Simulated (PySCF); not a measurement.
BeF, SMILES [Be+][F], charge +1. The structure is a stationary point at PBE0-D3(BJ)/def2-TZVPD. The spin state was assumed, not searched.

Computed equilibrium geometry at PBE0-D3(BJ)/def2-TZVPD (PySCF confirms it by a frequency run) as bond lengths and angles, and its point group:
point group C∞v.
Atoms: Be1 F2. Bond lengths (Å): Be1–F2 1.318.
Charge +1, spin multiplicity 1.
